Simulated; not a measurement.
# Y on Cu(110): change of the work function

Wanted: Δφ(θ) for Y/Cu(110), starting from the hollow site.

Method: plane-wave DFT, PBE, built-in PAW.

This is a report of a sequence of runs, with most program output left out.

### Step 1. The structure

The cell holds 4 atoms: 4 Cu. Cell: a = 3.610 Å, b = 2.553 Å, c = 21.829 Å, α = 90.0°, β = 90.0°, γ = 90.0°. Vacuum lies along c.

### Step 2. The clean slab

The bare slab comes first, as the zero from which every change is counted. The two lowest layers are held at bulk places and the upper ones relax. The dipole correction removes the false field that a one-sided slab makes across the periodic vacuum, so each face gets a flat vacuum level of its own.

Input file input.yaml:

```yaml
crystal:
  lattice:
    - [3.61, 0.0, 0.0]
    - [0.0, 2.5526554801, 0.0]
    - [0.0, 0.0, 21.8289832201]
  atoms:
    - { symbol: Cu, position: [0.5, 0.5, 0.412295887] }
    - { symbol: Cu, position: [0.0, 0.0, 0.4707652957] }
    - { symbol: Cu, position: [0.5, 0.5, 0.5292347043] }
    - { symbol: Cu, position: [0.0, 0.0, 0.587704113] }
kpoints:
  mp_grid: { grid: [12, 12, 1] }
hamiltonian:
  xc: pbe
scf:
  occupations: { method: fermi_dirac, width: 0.1 }
  convergence: { dr2_threshold: 1.0e-08 }
efield:
  axis: 3
  dipole_correction: true
  ramp_position: 0.97
  ramp_width: 0.06
relax:
  f_tol: 0.02
  max_steps: 60
  constraints: [{ sites: [0, 1] }]
output:
  write_potential: true
  write_density: true
  volumetric_format: npy
```

Started as:

```
$ dft run input.yaml --threads 4 --pin off --max-ram 16384MiB --backend cpu --events-out ev --progress --plain --runs-dir out
```

The job ended after 31 s (4 threads of Arm Neoverse V2, shared host; peak memory 0.66 GiB; 2 min of CPU time).

Step by step:

| step | energy less that of the first step (eV) | largest force component (eV/Å) |
| --- | --- | --- |
| 1 | 0.0000 | 0.4337 |
| 2 | -0.0113 | 0.3031 |
| 3 | -0.0216 | 0.0062 |

Forces are held to the 4 operations that the run works with; a distortion that breaks them can't arise in this run.

The atoms that moved most (Å):

| atom | dx | dy | dz | length |
| --- | --- | --- | --- | --- |
| Cu3 | 0.000 | 0.000 | 0.076 | 0.076 |
| Cu4 | 0.000 | 0.000 | -0.034 | 0.034 |

Final coordinates:

```cif
data_structure
_symmetry_space_group_name_H-M 'P 1'
_symmetry_Int_Tables_number 1
_cell_length_a 3.6100
_cell_length_b 2.5527
_cell_length_c 21.8290
_cell_angle_alpha 90.000
_cell_angle_beta 90.000
_cell_angle_gamma 90.000
_cell_volume 201.16
loop_
_atom_site_label
_atom_site_type_symbol
_atom_site_fract_x
_atom_site_fract_y
_atom_site_fract_z
_atom_site_occupancy
Cu1 Cu 0.50000 0.50000 0.41230 1
Cu2 Cu 0.00000 0.00000 0.47077 1
Cu3 Cu 0.50000 0.50000 0.53272 1
Cu4 Cu 0.00000 0.00000 0.58615 1
```

Numbers from this step:

| Item | Value |
| --- | --- |
| energy at zero smearing | -26498.8397 eV |
| work function, upper face | 4.434 eV |
| dipole along the normal | -3.62e-4 e·Å |

Running mean over 1.276 Å of the planar mean; the ramp of the sawtooth is left out. Table of electron's electrostatic potential energy less the Fermi level by z:

z (Å), electron's electrostatic potential energy less the Fermi level (eV) and a bar from the least value:
```
     2.91       4.43 ##############################
     3.35       4.43 ##############################
     3.78       4.43 ##############################
     4.22       4.43 ##############################
     4.66       4.43 ##############################
     5.09       4.42 ##############################
     5.53       4.42 ##############################
     5.97       4.41 ##############################
     6.40       4.37 ##############################
     6.84       4.26 ##############################
     7.28       3.93 #############################
     7.71       2.84 ###########################
     8.15      -0.36 ####################
     8.59      -4.66 ###########
     9.02      -7.63 ####
     9.46      -8.48 ##
     9.90      -8.65 ##
    10.33      -8.48 ##
    10.77      -8.18 ###
    11.06      -8.21 ###
    11.50      -8.77 ##
    11.93      -9.61 
    12.37      -9.54 
    12.81      -8.07 ###
    13.24      -4.48 ###########
    13.68      -0.07 ####################
    14.12       2.99 ###########################
    14.55       3.97 #############################
    14.99       4.27 ##############################
    15.43       4.38 ##############################
    15.86       4.41 ##############################
    16.30       4.43 ##############################
    16.74       4.43 ##############################
    17.17       4.43 ##############################
    17.61       4.43 ##############################
    18.05       4.43 ##############################
    18.48       4.43 ##############################
    18.92       4.43 ##############################
```

The relaxation took 3 steps and lowered the energy by 0.022 eV; the largest force on the free atoms ends at 0.0062 eV/Å.

The work function of the upper face is 4.43 eV.

### Step 3. The covered slab, k-mesh 4×4×1, coverage 0.111 ML

System of this step: YCu36 (Y/Cu(110)). The cell holds 37 atoms: 36 Cu and 1 Y. Its edges and angles: a = 10.830 Å, b = 7.658 Å, c = 24.267 Å, α = 90.0°, β = 90.0°, γ = 90.0°. Vacuum lies along c.

The clean slab as it ended is repeated in the plane and the adsorbate is set on one face; the cell's size fixes the coverage, and the k-mesh shrinks with it to keep the sampling density about even. Adsorbate and upper layers relax, since the dipole depends on the height.

Input file input.yaml:

```yaml
crystal:
  lattice:
    - [10.83, 0.0, 0.0]
    - [0.0, 7.6579664403, 0.0]
    - [0.0, 0.0, 24.2674481346]
  atoms:
    - { symbol: Cu, position: [0.1666666667, 0.1666666667, 0.3708671777] }
    - { symbol: Cu, position: [0.0, 0.0, 0.4234614074] }
    - { symbol: Cu, position: [0.1666666667, 0.1666666667, 0.4791890604] }
    - { symbol: Cu, position: [0.0, 0.0, 0.5272511853] }
    - { symbol: Cu, position: [0.1666666667, 0.5, 0.3708671777] }
    - { symbol: Cu, position: [0.0, 0.3333333333, 0.4234614074] }
    - { symbol: Cu, position: [0.1666666667, 0.5, 0.4791890604] }
    - { symbol: Cu, position: [0.0, 0.3333333333, 0.5272511853] }
[... 24 atom lines left out ...]
    - { symbol: Cu, position: [0.8333333333, 0.8333333333, 0.3708671777] }
    - { symbol: Cu, position: [0.6666666667, 0.6666666667, 0.4234614074] }
    - { symbol: Cu, position: [0.8333333333, 0.8333333333, 0.4791890604] }
    - { symbol: Cu, position: [0.6666666667, 0.6666666667, 0.5272511853] }
    - { symbol: "Y", position: [0.1666666667, 0.1666666667, 0.6291328223] }
kpoints:
  mp_grid: { grid: [4, 4, 1] }
hamiltonian:
  xc: pbe
scf:
  occupations: { method: fermi_dirac, width: 0.1 }
  convergence: { dr2_threshold: 1.0e-08 }
efield:
  axis: 3
  dipole_correction: true
  ramp_position: 0.97
  ramp_width: 0.06
relax:
  f_tol: 0.02
  max_steps: 60
  constraints:
    - { sites: [0, 1, 4, 5, 8, 9, 12, 13, 16, 17, 20, 21, 24, 25, 28, 29, 32, 33] }
output:
  write_potential: true
  write_density: true
  volumetric_format: npy
```

It took 47 min on 4 threads; peak memory 9.5 GiB.

Relaxation path:

| step | energy less that of the first step (eV) | largest force component (eV/Å) |
| --- | --- | --- |
| 1 | 0.0000 | 2.4532 |
| 2 | -0.5224 | 2.3797 |
| 3 | -1.0065 | 1.9642 |
| 4 | -1.3372 | 1.1634 |
| 5 | -1.5124 | 0.6069 |
| 6 | -1.5673 | 0.1298 |
| 7 | -1.5699 | 0.0106 |

Forces are held to the 4 operations that the run works with; a distortion that breaks them can't arise in this run.

The atoms that moved most (Å):

| atom | dx | dy | dz | length |
| --- | --- | --- | --- | --- |
| Y37 | 0.000 | 0.000 | -0.934 | 0.934 |
| Cu7 | 0.000 | -0.016 | 0.102 | 0.103 |
| Cu11 | 0.000 | 0.016 | 0.102 | 0.103 |
| Cu8 | -0.101 | -0.004 | 0.010 | 0.101 |
| Cu4 | -0.101 | 0.004 | 0.010 | 0.101 |
| Cu20 | 0.101 | -0.004 | 0.010 | 0.101 |
| Cu16 | 0.101 | 0.004 | 0.010 | 0.101 |
| Cu12 | -0.044 | 0.000 | 0.035 | 0.056 |

The relaxed structure:

```xyz
37
Lattice="10.8300 0.0000 0.0000 0.0000 7.6580 0.0000 0.0000 0.0000 24.2674" Properties=species:S:1:pos:R:3
Cu    1.8050    1.2763    9.0000
Cu    0.0000    0.0000   10.2763
Cu    1.8050    1.2763   11.5813
Cu   -0.1009    0.0035   12.8054
Cu    1.8050    3.8290    9.0000
Cu    0.0000    2.5527   10.2763
Cu    1.8050    3.8126   11.7304
Cu   -0.1009    2.5491   12.8054
Cu    1.8050    6.3816    9.0000
Cu    0.0000    5.1053   10.2763
Cu    1.8050    6.3980   11.7304
Cu   -0.0438    5.1053   12.8301
Cu    5.4150    1.2763    9.0000
Cu    3.6100    0.0000   10.2763
Cu    5.4533    1.2763   11.5910
Cu    3.7109    0.0035   12.8054
Cu    5.4150    3.8290    9.0000
Cu    3.6100    2.5527   10.2763
Cu    5.4393    3.8412   11.6028
Cu    3.7109    2.5491   12.8054
Cu    5.4150    6.3816    9.0000
Cu    3.6100    5.1053   10.2763
Cu    5.4393    6.3694   11.6028
Cu    3.6538    5.1053   12.8301
Cu    9.0250    1.2763    9.0000
Cu    7.2200    0.0000   10.2763
Cu    8.9867    1.2763   11.5910
Cu    7.2200   -0.0063   12.7988
Cu    9.0250    3.8290    9.0000
Cu    7.2200    2.5527   10.2763
Cu    9.0007    3.8412   11.6028
Cu    7.2200    2.5590   12.7988
Cu    9.0250    6.3816    9.0000
Cu    7.2200    5.1053   10.2763
Cu    9.0007    6.3694   11.6028
Cu    7.2200    5.1053   12.8088
Y     1.8050    1.2763   14.3332
```

Numbers from this step:

| Item | Value |
| --- | --- |
| energy at zero smearing | -242338.5933 eV |
| work function, upper face | 3.169 eV |
| work function, lower face | 4.411 eV |
| dipole along the normal | 0.5690 e·Å |
| step between the vacuum levels | -1.241 eV |

Running mean over 1.276 Å of the planar mean; the ramp of the sawtooth is left out. The electron's electrostatic potential energy less the Fermi level by z:

| z (Å) | electron's electrostatic potential energy less the Fermi level (eV) |
| --- | --- |
| 3 | 4.41 |
| 4 | 4.41 |
| 5 | 4.41 |
| 6 | 4.39 |
| 7 | 4.16 |
| 8 | 0.971 |
| 9 | -7.49 |
| 10 | -8.62 |
| 11 | -8.19 |
| 12 | -9.53 |
| 13 | -7.11 |
| 14 | 0.390 |
| 15 | 2.18 |
| 16 | 3.03 |
| 17 | 3.15 |
| 18 | 3.17 |
| 19 | 3.17 |
| 20 | 3.17 |
| 21 | 3.17 |

The relaxation took 7 steps and lowered the energy by 1.6 eV; the largest force on the free atoms ends at 0.011 eV/Å.

The covered face has 3.17 eV, -1.26 eV against the clean one; the bare back face has moved by -0.02 eV, a measure of how thin the slab is.

### Step 4. Adsorbate added, k-mesh 6×6×1, coverage 0.25 ML

System of this step: YCu16 (Y/Cu(110)). The cell holds 17 atoms: 16 Cu and 1 Y. Cell: a = 7.220 Å, b = 5.105 Å, c = 24.267 Å, α = 90.0°, β = 90.0°, γ = 90.0°. Vacuum lies along c.

Another coverage, to see how the dipoles act on each other as their distance changes.

Input file input.yaml:

```yaml
crystal:
  lattice:
    - [7.22, 0.0, 0.0]
    - [0.0, 5.1053109602, 0.0]
    - [0.0, 0.0, 24.2674481346]
  atoms:
    - { symbol: Cu, position: [0.25, 0.25, 0.3708671777] }
    - { symbol: Cu, position: [0.0, 0.0, 0.4234614074] }
    - { symbol: Cu, position: [0.25, 0.25, 0.4791890604] }
    - { symbol: Cu, position: [0.0, 0.0, 0.5272511853] }
    - { symbol: Cu, position: [0.25, 0.75, 0.3708671777] }
    - { symbol: Cu, position: [0.0, 0.5, 0.4234614074] }
    - { symbol: Cu, position: [0.25, 0.75, 0.4791890604] }
    - { symbol: Cu, position: [0.0, 0.5, 0.5272511853] }
    - { symbol: Cu, position: [0.75, 0.25, 0.3708671777] }
    - { symbol: Cu, position: [0.5, 0.0, 0.4234614074] }
    - { symbol: Cu, position: [0.75, 0.25, 0.4791890604] }
    - { symbol: Cu, position: [0.5, 0.0, 0.5272511853] }
    - { symbol: Cu, position: [0.75, 0.75, 0.3708671777] }
    - { symbol: Cu, position: [0.5, 0.5, 0.4234614074] }
    - { symbol: Cu, position: [0.75, 0.75, 0.4791890604] }
    - { symbol: Cu, position: [0.5, 0.5, 0.5272511853] }
    - { symbol: "Y", position: [0.25, 0.25, 0.6291328223] }
kpoints:
  mp_grid: { grid: [6, 6, 1] }
hamiltonian:
  xc: pbe
scf:
  occupations: { method: fermi_dirac, width: 0.1 }
  convergence: { dr2_threshold: 1.0e-08 }
efield:
  axis: 3
  dipole_correction: true
  ramp_position: 0.97
  ramp_width: 0.06
relax:
  f_tol: 0.02
  max_steps: 60
  constraints: [{ sites: [0, 1, 4, 5, 8, 9, 12, 13] }]
output:
  dos: { projected: true, e_range: [-8, 4] }
  write_potential: true
  write_density: true
  volumetric_format: npy
  elf: true
```

It took 15 min on 4 threads; peak memory 4.8 GiB.

Step by step:

| step | energy less that of the first step (eV) | largest force component (eV/Å) |
| --- | --- | --- |
| 1 | 0.0000 | 2.1643 |
| 2 | -0.4541 | 2.1243 |
| 3 | -0.8956 | 1.7851 |
| 4 | -1.2035 | 1.1023 |
| 5 | -1.3907 | 0.5941 |
| 6 | -1.4763 | 0.0869 |
| 7 | -1.4799 | 0.0366 |
| 8 | -1.4802 | 0.0067 |

The run keeps the 4 symmetry operations that it works with, so distortions that break them were not tested.

The atoms that moved most (Å):

| atom | dx | dy | dz | length |
| --- | --- | --- | --- | --- |
| Y17 | 0.000 | 0.000 | -0.983 | 0.983 |
| Cu7 | 0.000 | 0.000 | 0.353 | 0.353 |
| Cu16 | 0.185 | 0.003 | 0.057 | 0.194 |
| Cu12 | 0.185 | -0.003 | 0.057 | 0.194 |
| Cu8 | -0.185 | 0.003 | 0.057 | 0.194 |
| Cu4 | -0.185 | -0.003 | 0.057 | 0.194 |
| Cu15 | 0.000 | 0.000 | -0.144 | 0.144 |
| Cu11 | 0.000 | 0.000 | -0.108 | 0.108 |

The relaxed structure:

```
Cu Y
1.0
     7.22000    0.00000    0.00000
     0.00000    5.10531    0.00000
     0.00000    0.00000   24.26745
Cu Y
16 1
Direct
  0.25000 0.25000 0.37087
  0.00000 0.00000 0.42346
  0.25000 0.25000 0.47698
  0.97435 0.99949 0.52958
  0.25000 0.75000 0.37087
  0.00000 0.50000 0.42346
  0.25000 0.75000 0.49374
  0.97435 0.50051 0.52958
  0.75000 0.25000 0.37087
  0.50000 0.00000 0.42346
  0.75000 0.25000 0.47474
  0.52565 0.99949 0.52958
  0.75000 0.75000 0.37087
  0.50000 0.50000 0.42346
  0.75000 0.75000 0.47327
  0.52565 0.50051 0.52958
  0.25000 0.25000 0.58862
```

This step gave:

```yaml
energy_at_zero_smearing: -109844.3956 eV
work_function_upper_face: 2.466 eV
work_function_lower_face: 4.384 eV
dipole_along_the_normal: 0.3908 e·Å
step_between_the_vacuum_levels: -1.918 eV
```

The density of states has structure finer than the step of the table below, so its rows give means over 0.5 eV, whole bins alone (the curve runs from -8 to 1.98 eV). Peaks (eV: height): -2.92: 97.5, -2.71: 80.6, -2.65: 74.7, -2.23: 83.4, -2.14: 79.6, -1.77: 100, -1.59: 114.

Density of states against energy, zero at the Fermi level; means over each step:

energy (eV), density of states (states/eV a cell) and a bar:
```
     -7.5          1 
     -7.0          2 
     -6.5          2 
     -6.0          2 
     -5.5          5 #
     -5.0          6 ##
     -4.5         17 #######
     -4.0         28 ###########
     -3.5         38 ################
     -3.0         59 #########################
     -2.5         57 ########################
     -2.0         71 ##############################
     -1.5         52 ######################
     -1.0          8 ###
     -0.5          6 ##
      0.0          8 ###
      0.5          8 ###
      1.0         12 ####
      1.5          9 ###
```

Projected DOS per atom over height of the atomic layer and energy from the Fermi level. Layers: Cu4 Cu4 Cu3 Cu Cu4 Y from below.

Ten even steps from '_' (0.02 states/eV) to '@' (6.10 states/eV), each cell a mean:
```
__________==
__________##
__________**
__________--
__________::
__________..
__________..
##==::::..__
@@++++@@**__
**++++++##..
++**++**##__
--++--==++__
..====::--__
__::==::::__
__..::__..__
____________
____________
____________
____________
____________
____________
____________
```
Columns: height of the atomic layer (Å) from 9 to 14.3 (not evenly spaced); rows upwards: energy from the Fermi level (eV) from -7.96 to 1.95.

Valence density in the ca plane at fractional y = 0.250, with atoms of Cu and Y within 0.2 Å of it. It is the smooth field of the valence electrons, not physical close to the nuclei.

Values in e/Å³, 10 rows by 16 columns, each cell a mean:
```
 0  0  0  0  0  0  0  0  0  0  0  0  0  0  0  0
 0  0  0  5  1  1  4  0  0  0  0  0  0  0  0  0
 0  0  0 23  3  6 20  0  0  0  0  0  0  0  0  0
 0  0  0  1  0  1  1  0  0  0  0  0  0  0  0  0
 0  0  0  0  0  0  0  0  0  0  0  0  0  0  0  0
 0  0  0  0  0  0  0  0  0  0  0  0  0  0  0  0
 0  0  0  4  1  1  4  0  1  1  0  0  0  0  0  0
 0  0  0 23  3  4 22  0  3  2  0  0  0  0  0  0
 0  0  0  1  0  1  1  0  1  1  0  0  0  0  0  0
 0  0  0  0  0  0  0  0  0  0  0  0  0  0  0  0
```
Columns run along c (16.0 Å, from fractional 0.23 to 0.89 of the cell), rows up along a (7.2 Å). Atoms in or near the plane, at fractional coordinates: Cu at (0.37, 0.25), Cu at (0.48, 0.25), Cu at (0.37, 0.75), Cu at (0.47, 0.75), Y at (0.59, 0.25).

ELF in the ca plane at fractional y = 0.250, with atoms of Cu and Y within 0.2 Å of it. It is the smooth field of the valence electrons, not physical close to the nuclei.

Values, 10 rows by 16 columns, each cell a mean:
```
0.00 0.03 0.10 0.19 0.25 0.24 0.22 0.27 0.34 0.27 0.10 0.03 0.01 0.00 0.00 0.00
0.01 0.05 0.12 0.26 0.22 0.22 0.26 0.25 0.22 0.13 0.04 0.01 0.00 0.00 0.00 0.00
0.01 0.06 0.14 0.55 0.25 0.28 0.51 0.21 0.16 0.07 0.02 0.00 0.00 0.00 0.00 0.00
0.01 0.04 0.12 0.18 0.23 0.22 0.20 0.27 0.26 0.17 0.06 0.01 0.00 0.00 0.00 0.00
0.00 0.02 0.10 0.20 0.25 0.23 0.23 0.26 0.36 0.25 0.11 0.04 0.01 0.00 0.00 0.00
0.00 0.03 0.11 0.19 0.25 0.24 0.22 0.32 0.26 0.14 0.08 0.09 0.03 0.00 0.00 0.00
0.01 0.05 0.13 0.25 0.22 0.21 0.25 0.24 0.59 0.65 0.10 0.12 0.06 0.01 0.00 0.00
0.01 0.05 0.14 0.55 0.25 0.25 0.53 0.22 0.70 0.74 0.15 0.13 0.07 0.01 0.00 0.00
0.00 0.04 0.12 0.19 0.23 0.22 0.20 0.27 0.46 0.50 0.08 0.11 0.05 0.01 0.00 0.00
0.00 0.02 0.10 0.21 0.25 0.23 0.23 0.31 0.30 0.14 0.09 0.07 0.02 0.00 0.00 0.00
```
Columns run along c (16.0 Å, from fractional 0.23 to 0.89 of the cell), rows up along a (7.2 Å). Atoms in or near the plane, at fractional coordinates: Cu at (0.37, 0.25), Cu at (0.48, 0.25), Cu at (0.37, 0.75), Cu at (0.47, 0.75), Y at (0.59, 0.25).

Electrostatic potential energy in the ca plane at fractional y = 0.250, with atoms of Cu and Y within 0.2 Å of it. With pseudopotentials it is smooth inside the atoms' cores, unlike the true potential.

Values in eV, 10 rows by 16 columns, each cell a mean:
```
  5   5   5   3   2   2   2   2   4   5   4   4   4   4   4   5
  5   5   1 -26  -8 -11 -24   2   5   5   5   5   4   4   4   5
  5   5  -2 -46 -19 -24 -43   1   5   5   5   5   4   4   4   5
  5   5   3 -14  -3  -5 -13   3   5   5   5   5   4   4   4   5
  5   5   5   4   2   2   3   1   4   4   4   4   4   4   4   5
  5   5   5   3   2   2   3   2  -1  -2   2   4   4   4   4   5
  5   5   2 -26  -7  -9 -25  -2 -29 -27  -1   3   4   4   4   4
  5   5  -2 -46 -19 -22 -45  -6 -43 -40  -3   3   4   4   4   4
  5   5   3 -14  -3  -4 -13   0 -20 -18   0   3   4   4   4   4
  5   5   5   4   2   2   3   2   1   1   3   4   4   4   4   5
```
Columns run along c (16.0 Å, from fractional 0.23 to 0.89 of the cell; values clipped at the 3rd and 97th percentile), rows up along a (7.2 Å). Atoms in or near the plane, at fractional coordinates: Cu at (0.37, 0.25), Cu at (0.48, 0.25), Cu at (0.37, 0.75), Cu at (0.47, 0.75), Y at (0.59, 0.25).

The relaxation took 8 steps and lowered the energy by 1.5 eV; the largest force on the free atoms ends at 0.0067 eV/Å.

By hand: a sheet of dipoles makes a step −p/(ε₀A) in the electron's potential. With e/ε₀ = 180.95 V·Å, p = 0.3908 e·Å and A = 36.86 Å², that is −180.95 × (0.3908) / 36.86 = -1.918 eV, and the two vacuum levels of the run differ by -1.918 eV.

The covered face has 2.47 eV, -1.97 eV against the clean one; the bare back face has moved by -0.04 eV, a measure of how thin the slab is.

### Step 5. The covered slab, k-mesh 6×6×1, coverage 0.5 ML

System of this step: YCu8 (Y/Cu(110)). The cell holds 18 atoms: 16 Cu and 2 Y. Its edges and angles: a = 7.220 Å, b = 5.105 Å, c = 24.267 Å, α = 90.0°, β = 90.0°, γ = 90.0°. Vacuum lies along c.

Edit input.yaml of step 4 so:

```diff
@@ -23,2 +23,3 @@
     - { symbol: "Y", position: [0.25, 0.25, 0.6291328223] }
+    - { symbol: "Y", position: [0.75, 0.25, 0.6291328223] }
 kpoints:
```

Elapsed: 13 min, on 4 threads; peak memory 4.9 GiB.

(Part 1 of 2 ends here.)

[Logs are printed without paths, hosts, clocks, repeated set-up lines and the standing remarks that a program may print on its own settings, such as how far it seeks lower states.]

[Hosts, paths, dates, database ids (printed as entryN), source tags and the programs' standing remarks are cut or masked in the printed files.]

[Maps of the electrostatic potential energy from the program leave out the sawtooth potential of an applied field or a dipole correction, so their vacuum need not be flat; planar profiles and work functions include it.]

[The density of states shown here was stored with 400 of the rows of the run's finer table, so its peaks can read low, often by over a quarter, or be missed, and its means over a window can be off by a tenth or more.]
